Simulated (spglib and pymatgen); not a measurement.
Space group Cmcm (No. 63); a = 9.4134 Å, b = 7.5379 Å, c = 5.3849 Å, α = β = γ = 90.00°

| atom | site | symmetry | x | y | z |
|---|---|---|---|---|---|
| Ce | 8g | ..m | 0.1905 | 0.1792 | 0.2500 |
| Al | 4c | m2m | 0.0000 | 0.1771 | 0.7500 |
| Al | 4b | 2/m.. | 0.0000 | 0.5000 | 0.0000 |

**Question.** Decompose the zone-centre vibrations into irreducible representations and say which are IR or Raman active.

**Answer.** Point group mmm, 8 atoms in the primitive cell, 24 modes. Γ = 3Ag + 3B1g + B2g + 2B3g + 2Au + 4B1u + 5B2u + 4B3u. Acoustic: B1u + B2u + B3u. IR active: 3B1u + 4B2u + 3B3u. Raman active: 3Ag + 3B1g + B2g + 2B3g. Silent: 2Au. (Labels as in phonopy's character tables, standard setting.)

The structure is the DFT-relaxed one (GGA, GGA+U or r2SCAN) of Materials Project entry mp-20439. (spglib and pymatgen; tolerance 0.01 Å.)
